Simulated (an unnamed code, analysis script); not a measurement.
**BaOsO3: how near to magnetism**

Aim: the energy of BaOsO3 as its total moment is fixed at a series of values, and its answer to a field.

Calculated with the unnamed code; PBE, PAW (JTH files).

### 1. The starting structure

The structure is cubic, space group Pm-3m (No. 221). The conventional cell has a = 4.064 Å, b = 4.064 Å, c = 4.064 Å, α = 90.00°, β = 90.00°, γ = 90.00°. Nearest to Ba lie 12 O at 2.87 Å. Nearest to Os lie 6 O at 2.03 Å. O has 2 Os at 2.03 Å and 4 Ba at 2.87 Å nearest. Farther neighbours and most contacts between anions are not listed.

The cell comes from the Materials Project, a database of computed structures, and the real compound, where it exists, may take another one.

### 2. The collinear state

A collinear run comes first: it shows whether moments survive, and how large they are.

File input.yaml:

```yaml
crystal:
  lattice:
    - [4.06423, 0.0, 0.0]
    - [0.0, 4.06423, 0.0]
    - [0.0, 0.0, 4.06423]
  atoms:
    - { symbol: Ba, position: [0.0, 0.0, 0.0] }
    - { symbol: Os, position: [0.5, 0.5, 0.5], spin: 2.0 }
    - { symbol: O, position: [0.0, 0.5, 0.5] }
    - { symbol: O, position: [0.5, 0.0, 0.5] }
    - { symbol: O, position: [0.5, 0.5, 0.0] }
magnetization:
  spin_polarized: true
kpoints:
  mp_grid: { grid: [4, 4, 4] }
hamiltonian:
  xc: pbe
  pseudopotentials: { kind: paw, source: jth }
scf:
  occupations: { method: fermi_dirac, width: 0.1 }
  max_iter: 120
  convergence: { dr2_threshold: 1.0e-08 }
```

The run is started by

```sh
> dft run input.yaml --threads 1 --pin off --max-ram 2048MiB --backend cpu --events-out ev --progress --plain --runs-dir out
```

Numbers of over 12 decimals in the logs are rounded to 6 here.

Output:

```text
Warning: <dir> the checks of this Ba dataset prove no rule for summing its radial tables, as where they were carried onto another mesh than they were made on, and Gregory's rule is taken, under which a leading mesh point left out moves its sums only by what lay on the interval it spanned. That does not make them correct, and they differ from Quantum ESPRESSO's on this file; a re-export a fraction of a mesh step off can move them. hamiltonian.pseudopotentials.radial_quadrature: simpson_from_first_knot sums it by `pw.x`'s rule; on a PAW file no value gives `pw.x`'s numbers. What more to know: hamiltonian.pseudopotentials.radial_quadrature, in the input reference
Warning: <dir> the checks of this Os dataset prove no rule for summing its radial tables, as where they were carried onto another mesh than they were made on, and Gregory's rule is taken, under which a leading mesh point left out moves its sums only by what lay on the interval it spanned. That does not make them correct, and they differ from Quantum ESPRESSO's on this file; a re-export a fraction of a mesh step off can move them. hamiltonian.pseudopotentials.radial_quadrature: simpson_from_first_knot sums it by `pw.x`'s rule; on a PAW file no value gives `pw.x`'s numbers. What more to know: hamiltonian.pseudopotentials.radial_quadrature, in the input reference
Warning: <dir> the checks of this O dataset prove no rule for summing its radial tables, as where they were carried onto another mesh than they were made on, and Gregory's rule is taken, under which a leading mesh point left out moves its sums only by what lay on the interval it spanned. That does not make them correct, and they differ from Quantum ESPRESSO's on this file; a re-export a fraction of a mesh step off can move them. hamiltonian.pseudopotentials.radial_quadrature: simpson_from_first_knot sums it by `pw.x`'s rule; on a PAW file no value gives `pw.x`'s numbers. What more to know: hamiltonian.pseudopotentials.radial_quadrature, in the input reference
Engine: dft, aarch64-unknown-linux-gnu
Pseudopotentials: kind: paw
Pseudopotential: Ba, paw, valence charge 10, recommended cutoff 660 eV (normal), Ba.paw
Pseudopotential: Os, paw, valence charge 8, recommended cutoff 600 eV (normal), Os.paw
Pseudopotential: O, paw, valence charge 6, recommended cutoff 1380 eV (normal), O.paw
Functional definition: PBE
  parameter kappa = 0.804
  parameter beta = 0.066725
  exchange = pbe_x(kappa = kappa, mu = beta*pi^2/3)
  correlation = pbe_c(beta = beta)
Crystal: 5 atoms, lattice volume = 67.133 Å³
Basis set: ecut = 1380 eV, 7809 PW (Γ)
Bands: 24, of which v1, the nominal top of the filled ones, is band 18 counted from 1 (17 counted from 0)
Symmetry: 48 space group operations
Space group: Pm-3m (ITA 221), of the structure as read, at distance tolerance 4.1e-5 Å
Magnetic group: BNS 221.92 (UNI 1594), of the structure as read, at distance tolerance 4.1e-5 Å
k-points: 10 of 64
Non-local potential: Ba, projectors of the file, l = 0: 2, l = 1: 2, l = 2: 2
Non-local potential: Os, projectors of the file, l = 0: 2, l = 1: 2, l = 2: 2
Non-local potential: O, projectors of the file, l = 0: 2, l = 1: 2
PAW form: soft (Blöchl's): semilocal exchange-correlation on the pseudo side does not see the compensation charge
PAW one-centre angular grid: Ba, 590 points (default); XC on 64 Gauss nodes
PAW one-centre angular grid: Os, 590 points (default); XC on 96 Gauss nodes
PAW one-centre angular grid: O, 110 points (default); XC on 64 Gauss nodes
Initial density: superposition of atomic densities (chi_scale 0.1, normalization cell, long waves kept (reshape's long-wave potential 0.00 eV rms))
Starting moments: Σ|m| = 2 μB on 1 of 5 sites
Initial wavefunctions: pseudopotential atomic-orbital guess
Functional: x = pbe(κ = 0.804, μ = 0.219515), c = pbe(β = 0.066725)
SCF iter   1: F=—  HF=-17131.613819 eV  |F-HF|=—  |Δ(HF+E_count)|=         —  Δρ=7.05e-2 (↑7.05e-2 ↓3.30e-2)  dr2=1.08e1  dr2_m=4.00e-1  M=0.680 μB ∫|m|=0.737 μB  β_m=0.30  ethr=3.10e-3  ⟨swp⟩=7.8  Hψ=2959  notcnv=0
Mixer restart at iter 1: flushing history
preconditioner: auto → Kerker (q_TF=auto, 2.459 Å⁻¹)  [metal: Δε(μ)=0.132 eV  Ē_g=12.127 eV  σ=0.100 eV  W_gap=0.31  n_scr=18 (ndim 8)  ℏωp=26.4 eV  f_vac=0.001  D(μ)=2.70/eV (n_scr^D=26)]
spin=Collinear: Kerker preconditioning applied to the charge; magnetization (m = ρ↑ − ρ↓) channel mixes plain (no charge-response kernel on spin).
SCF iter   2: F=—  HF=-17131.651981 eV  |F-HF|=—  |Δ(HF+E_count)|=   3.82e-2  Δρ=5.09e-2 (↑5.09e-2 ↓2.36e-2)  dr2=5.70e0  dr2_m=2.32e-1  M=0.597 μB ∫|m|=0.643 μB  β_m=0.62  ethr=3.10e-3  ⟨swp⟩=2.4  Hψ=945  notcnv=0  defer=2
SCF iter   3: F=—  HF=-17130.188068 eV  |F-HF|=—  |Δ(HF+E_count)|=    1.46e0  Δρ=1.12e-2 (↑1.12e-2 ↓8.13e-3)  dr2=3.33e-1  dr2_m=1.76e-2  M=0.329 μB ∫|m|=0.343 μB  β_m=0.71  ethr=3.10e-3  ⟨swp⟩=3.6  Hψ=1277  notcnv=0  defer=3
SCF iter   4: F=—  HF=-17130.146615 eV  |F-HF|=—  |Δ(HF+E_count)|=   4.15e-2  Δρ=7.25e-3 (↑5.76e-3 ↓7.25e-3)  dr2=1.30e-1  dr2_m=2.65e-3  M=0.216 μB ∫|m|=0.225 μB  β_m=0.79  ethr=9.24e-4  ⟨swp⟩=3.0  Hψ=1022  notcnv=0  defer=8
SCF iter   5: F=—  HF=-17130.165692 eV  |F-HF|=—  |Δ(HF+E_count)|=   1.91e-2  Δρ=2.34e-3 (↑1.59e-3 ↓2.34e-3)  dr2=7.53e-3  dr2_m=9.75e-4  M=0.127 μB ∫|m|=0.134 μB  β_m=0.89  ethr=3.61e-4  ⟨swp⟩=2.2  Hψ=814  notcnv=0  defer=8
SCF iter   6: F=—  HF=-17130.164062 eV  |F-HF|=—  |Δ(HF+E_count)|=   1.63e-3  Δρ=1.14e-3 (↑1.14e-3 ↓7.72e-4)  dr2=1.38e-3  dr2_m=3.20e-4  M=0.074 μB ∫|m|=0.078 μB  β_m=0.95  ethr=2.09e-5  ⟨swp⟩=2.1  Hψ=855  notcnv=0  defer=8
SCF iter   7: F=—  HF=-17130.164832 eV  |F-HF|=—  |Δ(HF+E_count)|=   7.69e-4  Δρ=5.30e-4 (↑5.30e-4 ↓4.22e-4)  dr2=8.60e-5  dr2_m=1.18e-4  M=0.042 μB ∫|m|=0.044 μB  β_m=0.97  ethr=3.82e-6  ⟨swp⟩=2.1  Hψ=729  notcnv=0  defer=8
SCF iter   8: F=—  HF=-17130.164921 eV  |F-HF|=—  |Δ(HF+E_count)|=   8.97e-5  Δρ=1.49e-4 (↑1.20e-4 ↓1.49e-4)  dr2=5.76e-5  dr2_m=3.35e-6  M=0.008 μB ∫|m|=0.009 μB  β_m=0.99  ethr=2.39e-7  ⟨swp⟩=2.1  Hψ=875  notcnv=0  defer=8
SCF iter   9: F=—  HF=-17130.164914 eV  |F-HF|=—  |Δ(HF+E_count)|=   7.24e-6  Δρ=5.89e-5 (↑5.12e-5 ↓5.89e-5)  dr2=2.56e-6  dr2_m=1.46e-6  M=0.005 μB ∫|m|=0.005 μB  β_m=0.99  ethr=1.60e-7  ⟨swp⟩=2.1  Hψ=794  notcnv=0  defer=8
SCF iter  10: F=—  HF=-17130.164914 eV  |F-HF|=—  |Δ(HF+E_count)|=   2.33e-7  Δρ=1.27e-5 (↑6.67e-6 ↓1.27e-5)  dr2=1.59e-7  dr2_m=3.93e-8  M=0.001 μB ∫|m|=0.001 μB  β_m=1.00  ethr=7.12e-9  ⟨swp⟩=2.2  Hψ=841  notcnv=0  defer=8
SCF iter  11: F=—  HF=-17130.164914 eV  |F-HF|=—  |Δ(HF+E_count)|=   4.00e-9  Δρ=1.59e-6 (↑1.59e-6 ↓1.29e-6)  dr2=3.92e-9  dr2_m=3.88e-10  M=0.000 μB ∫|m|=0.000 μB  β_m=1.00  ethr=4.41e-10  ⟨swp⟩=2.1  Hψ=756  notcnv=0  defer=8
SCF iter  12: F=—  HF=-17130.164914 eV  |F-HF|=—  |Δ(HF+E_count)|=   4.87e-9  Δρ=3.23e-7 (↑2.98e-7 ↓3.23e-7)  dr2=3.60e-10  dr2_m=2.28e-12  M=0.000 μB ∫|m|=0.000 μB  β_m=1.00  ethr=1.09e-11  ⟨swp⟩=2.0  Hψ=854  notcnv=0  defer=8
SCF iter  13: F=-17130.164914 eV  HF=-17130.164914 eV  |F-HF|=0.00e0  |Δ(HF+E_count)|=  3.24e-10  Δρ=1.47e-7 (↑9.17e-8 ↓1.47e-7)  dr2=3.08e-11  dr2_m=1.07e-12  M=0.000 μB ∫|m|=0.000 μB  ethr=1.00e-12  ⟨swp⟩=1.0  Hψ=1310  notcnv=0
SCF 1 converged in 13 iterations: F = -17130.164914 eV  dr2 = 3.08e-11
  greatest PAW one-centre occupation: 0.908 electrons in one spin orbital (limit 2), on the Ba atom at site 0 (counted from 0), in its partial waves of l = 0
WARN: the starting moments were not kept: the SCF closed with an absolute magnetisation of 5.4e-6 μB, where they sum to 2 μB in size (1 site). That is at most 0.1 of that sum. Measured as dr2_m measures the in/out step, that magnetisation stands 7.7e-12 eV from none, at or under the dr2_threshold of 1.0e-8 eV: it is no larger than a step whose dr2_m would equal this threshold. The system may hold no moment; this SCF  [...]
SCF converged after 13 iterations
Magnetization: 0.0000 μB (18.0000 up, 18.0000 down)
Absolute magnetization: 0.0000 μB (∫|ρ↑−ρ↓|, with the PAW one-centre terms)
Spin contamination: 0.0000 ħ² per cell (⟨S²⟩ above its minimum at these occupations)
Per-site moments (μB) at R_I (Å): [(-2.028743838303739e-8, 1.185461), (2.444343681486863e-6, 0.838247), (6.029789401252443e-7, 0.838247), (6.029789400707811e-7, 0.838247), (6.029789401675976e-7, 0.838247)]
Free energy (F): -17130.164914 eV
Harris-Foulkes:  -17130.164914 eV  (|F-HF|=0.00e0)
Internal energy: -17130.052123 eV  (E = F + TS)
E sigma→0 (E₀):  -17130.108519 eV
Entropy (-TS):   -0.112791 eV (-22.558 meV/atom)
Fermi energy:    12.473522 eV
--- Per-component energies (eV) ---
  E_band       = 108.797487
  E_kinetic    = 1043.045990
  E_local      = -1241.012983  (includes V_loc(G=0)·N_el)
  E_nonlocal   = 148.679178
  E_hartree    = 437.135814
  E_xc         = -615.911960
  E_vxc        = -625.847429  (∫ρ·V_xc dr)
  E_paw        = -14664.189504  (= ΣΔE_a)
  E_vpaw       = -90.338677  (= ΣTr[D̂ρ^β])
  E_aug_tail   = -0.000053  (compensation charges beyond the density's cutoff)
  E_ewald      = -2237.798605
  E_smearing   = -0.112791  (= −TS)
  E_closure    = -0.000000  (closes the sum)
  Σ components = -17130.164914   (vs F -17130.164914, Δ=0.00e0)
```

The job ended after 13 s (1 thread of Arm Neoverse V2, shared host; peak memory 0.58 GiB).

The spin moment in the atom's sphere vanishes on all atoms.

Tables count atoms from 1; parts of the log count from 0.

The run ends non-magnetic, with a net moment of 0 μB a cell. The run left the order that was typed.

### 3. Without spin

The state without spin is the zero of E(M).

input.yaml, the sections that differ from step 2:

```yaml
crystal:
  lattice:
    - [4.06423, 0.0, 0.0]
    - [0.0, 4.06423, 0.0]
    - [0.0, 0.0, 4.06423]
  atoms:
    - { symbol: Ba, position: [0.0, 0.0, 0.0] }
    - { symbol: Os, position: [0.5, 0.5, 0.5] }
    - { symbol: O, position: [0.0, 0.5, 0.5] }
    - { symbol: O, position: [0.5, 0.0, 0.5] }
    - { symbol: O, position: [0.5, 0.5, 0.0] }
basis:
  ecutwfc: 1380.0
output:
  eigenvalues: true
# kpoints, hamiltonian, scf: as in step 2
# magnetization: removed
```

Output:

```text
[...]
Crystal: 5 atoms, lattice volume = 67.133 Å³
Basis set: ecut = 1380 eV, 7809 PW (Γ)
Bands: 23, of which v1, the nominal top of the filled ones, is band 18 counted from 1 (17 counted from 0)
Symmetry: 48 space group operations
[...]
k-points: 10 of 64
[...]
SCF iter   1: F=—  HF=-17134.225744 eV  |F-HF|=—  |Δ(HF+E_count)|=         —  Δρ=1.17e-1  dr2=1.82e1  ethr=3.10e-3  ⟨swp⟩=6.6  Hψ=1399  notcnv=0
[...]
SCF iter  11: F=-17130.164914 eV  HF=-17130.164914 eV  |F-HF|=6.55e-11  |Δ(HF+E_count)|=  8.29e-10  Δρ=5.56e-7  dr2=1.79e-10  ethr=2.78e-11  ⟨swp⟩=3.1  Hψ=610  notcnv=0
SCF 1 converged in 11 iterations: F = -17130.164914 eV  dr2 = 1.79e-10
[...]
SCF converged after 11 iterations
Free energy (F): -17130.164914 eV
[...]
Internal energy: -17130.052123 eV  (E = F + TS)
E sigma→0 (E₀):  -17130.108518 eV
Entropy (-TS):   -0.112792 eV (-22.558 meV/atom)
Fermi energy:    12.473527 eV
[...]
--- Band table (eV; the first three rows and the last of 10) ---
  k-point 0: bands = [... 14 lower, 9.5647, 9.5647, 9.6785, 9.6785, 9.6785, 12.7048, 12.7048, 15.2131, ... 1 higher]
  k-point 1: bands = [... 14 lower, 9.1732, 9.1732, 9.7347, 11.3937, 11.3937, 12.7088, 14.3308, 16.1190, ... 1 higher]
  k-point 2: bands = [... 14 lower, 8.9816, 8.9816, 9.7928, 12.4485, 12.4485, 12.7128, 15.0115, 17.0724, ... 1 higher]
  k-point 9: bands = [... 14 lower, 9.9255, 9.9255, 13.3719, 13.3719, 13.3719, 16.5572, 16.5572, 16.5572, ... 1 higher]
```

Elapsed: 4.7 s, on 1 thread; peak memory 0.44 GiB.

### 4. Total moment fixed at 0.167 μB

Two Fermi levels, one a spin, hold the total moment exactly, which reaches states that a free run would leave.

input.yaml, the sections that differ from step 3:

```yaml
crystal:
  lattice:
    - [4.06423, 0.0, 0.0]
    - [0.0, 4.06423, 0.0]
    - [0.0, 0.0, 4.06423]
  atoms:
    - { symbol: Ba, position: [0.0, 0.0, 0.0] }
    - { symbol: Os, position: [0.5, 0.5, 0.5], spin: 0.167 }
    - { symbol: O, position: [0.0, 0.5, 0.5] }
    - { symbol: O, position: [0.5, 0.0, 0.5] }
    - { symbol: O, position: [0.5, 0.5, 0.0] }
magnetization:
  spin_polarized: true
  initial_magnetization: 0.167
  spin_locking: { lock_magnetization: hard }
# kpoints, hamiltonian, scf, basis: as in step 3
# output: removed
```

Output:

```text
[...]
Crystal: 5 atoms, lattice volume = 67.133 Å³
Basis set: ecut = 1380 eV, 7809 PW (Γ)
Bands: 24, of which v1, the nominal top of the filled ones, is band 18 counted from 1 (17 counted from 0)
Symmetry: 48 space group operations
[...]
k-points: 10 of 64
[...]
Starting moments: Σ|m| = 0.167 μB on 1 of 5 sites
[...]
SCF iter   1: F=—  HF=-17131.530407 eV  |F-HF|=—  |Δ(HF+E_count)|=         —  Δρ=4.93e-2 (↑4.93e-2 ↓4.83e-2)  dr2=1.07e1  dr2_m=1.04e-3  M=0.167 μB ∫|m|=0.169 μB  β_m=0.30  ethr=3.10e-3  ⟨swp⟩=7.7  Hψ=2959  notcnv=0
[...]
SCF iter  11: F=-17130.164121 eV  HF=-17130.164121 eV  |F-HF|=8.00e-11  |Δ(HF+E_count)|=   4.55e-9  Δρ=3.50e-7 (↑3.50e-7 ↓3.44e-7)  dr2=4.60e-10  dr2_m=2.75e-13  M=0.167 μB ∫|m|=0.170 μB  ethr=2.03e-11  ⟨swp⟩=1.0  Hψ=1336  notcnv=0
SCF 1 converged in 11 iterations: F = -17130.164121 eV  dr2 = 4.60e-10
[...]
SCF converged after 11 iterations
Stability checked in part: among states of this total moment the steps that led to this state did not find it unstable. No probe was made; neither looks for a lower state of another moment (fixed_total_moment; see scf.lower_state_search)
Magnetization: 0.1670 μB (18.0835 up, 17.9165 down)
Absolute magnetization: 0.1700 μB (∫|ρ↑−ρ↓|, with the PAW one-centre terms)
[...]
Per-site moments (μB) at R_I (Å): [(3.8882079861836506e-6, 1.185461), (0.080563, 0.838247), (0.015847, 0.838247), (0.015847, 0.838247), (0.015847, 0.838247)]
Free energy (F): -17130.164121 eV
[...]
Internal energy: -17130.052289 eV  (E = F + TS)
E sigma→0 (E₀):  -17130.108205 eV
Entropy (-TS):   -0.111832 eV (-22.366 meV/atom)
Fermi energy:    12.471873 (↑ 12.481530, ↓ 12.462217) eV
[...]
```

The job ended after 11 s (1 thread; peak memory 0.57 GiB).

The energy is 0.793 meV from the state without spin, and the largest site carries 0.0806 μB.

### 5. Total moment fixed at 0.333 μB

input.yaml, the sections that differ from step 4:

```yaml
crystal:
  lattice:
    - [4.06423, 0.0, 0.0]
    - [0.0, 4.06423, 0.0]
    - [0.0, 0.0, 4.06423]
  atoms:
    - { symbol: Ba, position: [0.0, 0.0, 0.0] }
    - { symbol: Os, position: [0.5, 0.5, 0.5], spin: 0.333 }
    - { symbol: O, position: [0.0, 0.5, 0.5] }
    - { symbol: O, position: [0.5, 0.0, 0.5] }
    - { symbol: O, position: [0.5, 0.5, 0.0] }
magnetization:
  spin_polarized: true
  initial_magnetization: 0.333
  spin_locking: { lock_magnetization: hard }
# kpoints, hamiltonian, scf, basis: as in step 4
```

Output:

```text
[...]
Crystal: 5 atoms, lattice volume = 67.133 Å³
Basis set: ecut = 1380 eV, 7809 PW (Γ)
Bands: 24, of which v1, the nominal top of the filled ones, is band 18 counted from 1 (17 counted from 0)
Symmetry: 48 space group operations
[...]
k-points: 10 of 64
[...]
Starting moments: Σ|m| = 0.333 μB on 1 of 5 sites
[...]
Per-site moments (μB) at R_I (Å): [(3.737576444979846e-5, 1.185461), (0.160786, 0.838247), (0.031483, 0.838247), (0.031483, 0.838247), (0.031483, 0.838247)]
Free energy (F): -17130.161595 eV
[...]
Internal energy: -17130.052469 eV  (E = F + TS)
E sigma→0 (E₀):  -17130.107032 eV
Entropy (-TS):   -0.109126 eV (-21.825 meV/atom)
Fermi energy:    12.466209 (↑ 12.487535, ↓ 12.444882) eV
[...]
[key lines of the parts left out:]
SCF converged after 11 iterations
Magnetization: 0.3330 μB (18.1665 up, 17.8335 down)
```

Wall time 11 s (1 thread); peak memory 0.57 GiB.

The energy is 3.32 meV from the state without spin, and the largest site carries 0.161 μB.

### 6. Total moment fixed at 0.833 μB

input.yaml, the sections that differ from step 5:

```yaml
crystal:
  lattice:
    - [4.06423, 0.0, 0.0]
    - [0.0, 4.06423, 0.0]
    - [0.0, 0.0, 4.06423]
  atoms:
    - { symbol: Ba, position: [0.0, 0.0, 0.0] }
    - { symbol: Os, position: [0.5, 0.5, 0.5], spin: 0.833 }
    - { symbol: O, position: [0.0, 0.5, 0.5] }
    - { symbol: O, position: [0.5, 0.0, 0.5] }
    - { symbol: O, position: [0.5, 0.5, 0.0] }
magnetization:
  spin_polarized: true
  initial_magnetization: 0.833
  spin_locking: { lock_magnetization: hard }
# kpoints, hamiltonian, scf, basis: as in step 5
```

Output:

```text
[...]
Crystal: 5 atoms, lattice volume = 67.133 Å³
Basis set: ecut = 1380 eV, 7809 PW (Γ)
Bands: 24, of which v1, the nominal top of the filled ones, is band 18 counted from 1 (17 counted from 0)
Symmetry: 48 space group operations
[...]
k-points: 10 of 64
[...]
Starting moments: Σ|m| = 0.833 μB on 1 of 5 sites
[...]
Per-site moments (μB) at R_I (Å): [(0.00105846, 1.185461), (0.403479, 0.838247), (0.076086, 0.838247), (0.076086, 0.838247), (0.076086, 0.838247)]
Free energy (F): -17130.137053 eV
[...]
Internal energy: -17130.029959 eV  (E = F + TS)
E sigma→0 (E₀):  -17130.083506 eV
Entropy (-TS):   -0.107095 eV (-21.419 meV/atom)
Fermi energy:    12.422795 (↑ 12.502390, ↓ 12.343200) eV
[...]
[key lines of the parts left out:]
SCF converged after 12 iterations
Magnetization: 0.8330 μB (18.4165 up, 17.5835 down)
```

It took 11 s on 1 thread; peak memory 0.57 GiB.

The energy is 27.9 meV from the state without spin, and the largest site carries 0.403 μB.

### 7. Total moment fixed at 1.5 μB

input.yaml, the sections that differ from step 6:

```yaml
crystal:
  lattice:
    - [4.06423, 0.0, 0.0]
    - [0.0, 4.06423, 0.0]
    - [0.0, 0.0, 4.06423]
  atoms:
    - { symbol: Ba, position: [0.0, 0.0, 0.0] }
    - { symbol: Os, position: [0.5, 0.5, 0.5], spin: 1.5 }
    - { symbol: O, position: [0.0, 0.5, 0.5] }
    - { symbol: O, position: [0.5, 0.0, 0.5] }
    - { symbol: O, position: [0.5, 0.5, 0.0] }
magnetization:
  spin_polarized: true
  initial_magnetization: 1.5
  spin_locking: { lock_magnetization: hard }
# kpoints, hamiltonian, scf, basis: as in step 6
```

Output:

```text
[...]
Crystal: 5 atoms, lattice volume = 67.133 Å³
Basis set: ecut = 1380 eV, 7809 PW (Γ)
Bands: 24, of which v1, the nominal top of the filled ones, is band 18 counted from 1 (17 counted from 0)
Symmetry: 48 space group operations
[...]
k-points: 10 of 64
[...]
Starting moments: Σ|m| = 1.5 μB on 1 of 5 sites
[...]
Per-site moments (μB) at R_I (Å): [(0.00466386, 1.185461), (0.731604, 0.838247), (0.128323, 0.838247), (0.128323, 0.838247), (0.128323, 0.838247)]
Free energy (F): -17130.067081 eV
[...]
Internal energy: -17129.966069 eV  (E = F + TS)
E sigma→0 (E₀):  -17130.016575 eV
Entropy (-TS):   -0.101012 eV (-20.202 meV/atom)
Fermi energy:    12.412289 (↑ 12.540400, ↓ 12.284177) eV
[...]
[key lines of the parts left out:]
SCF converged after 12 iterations
Magnetization: 1.5000 μB (18.7500 up, 17.2500 down)
```

Run time: 11 s. Hardware: 1 thread; peak memory 0.57 GiB.

The energy is 97.8 meV from the state without spin, and the largest site carries 0.732 μB.

5 more runs differ from these in the same keys alone and are tabled below.

[end of part 1 of 2]

[Logs and program files are shortened in this print: banners, set-up blocks, solver, clock and traceback lines can be left out without a mark of their own.]

[Logs are printed without paths, hosts, clocks, repeated set-up lines and the standing remarks that a program may print on its own settings, such as how far it seeks lower states.]

[Hosts, paths, dates, database ids (printed as entryN), source tags and the programs' standing remarks are cut or masked in the printed files.]
